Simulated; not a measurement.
A set of cells, compared by their band gap.

Cell A: HfS2 (CdI2 type, P-3m1), 3 atoms in the cell, k-point mesh 12×12×6 on the run's own vectors.
```xyz
3
Lattice="3.6058 0.0000 0.0000 -1.8029 3.1227 0.0000 0.0000 0.0000 5.7698" Properties=species:S:1:pos:R:3 pbc="T T T"
Hf     0.0000     0.0000     0.0000
S      1.8029     1.0409     4.3134
S      0.0000     2.0818     1.4564
```

Cell B: a sheet of composition HfSO, 3 atoms, hexagonal cell of 3.40 Å (10.0 Å²), symmetry P3m1 within 0.02 Å, 2.4 Å thick under 16 Å of vacuum, in-plane vectors relaxed; planes from bottom to top: O | Hf | S, its two faces unlike (dipole correction applied); a model cell; spin state with PBE: run without spin, k-point mesh 12×12×1.
```yaml
crystal:
  lattice:
    - [3.39877, 0.00000, 0.00000]
    - [-1.69939, 2.94343, 0.00000]
    - [0.00000, 0.00000, 18.41000]
  atoms:
    - { symbol: O, position: [0.66667, 0.33333, 0.43301] }
    - { symbol: Hf, position: [0.00000, 0.00000, 0.47935] }
    - { symbol: S, position: [0.33333, 0.66667, 0.56565] }
```

All numbers come from an electronic-structure code, plane waves with PAW, the program's default PAW set, cutoff 420 eV. The structures are at rest with PBE+D3(BJ); other levels are single points on them. Neutral cells; Fermi-Dirac smearing of at most 0.05 eV in the solids, energies taken to zero width. The lattices are those relaxed with PBE+D3(BJ), so at other levels the solids can be strained. Spin-orbit coupling is left out. A dispersion term ran beside these levels; it doesn't touch the electrons. Gaps are highest filled to lowest empty Kohn-Sham level on the run's k-point mesh, states of defects and surfaces included; edges off the mesh make the true gap smaller, and under 0.08 eV counts as none; a gap is called direct where the least direct separation is within 0.02 eV of it.

**Question.** What does PBE give for the band gap of each cell (eV)?

**Answer.** 
```
system              PBE
------  ---------------
A       0.85 (indirect)
B                  1.93
```

With PBE the value of B exceeds that of A by 1.08 eV.
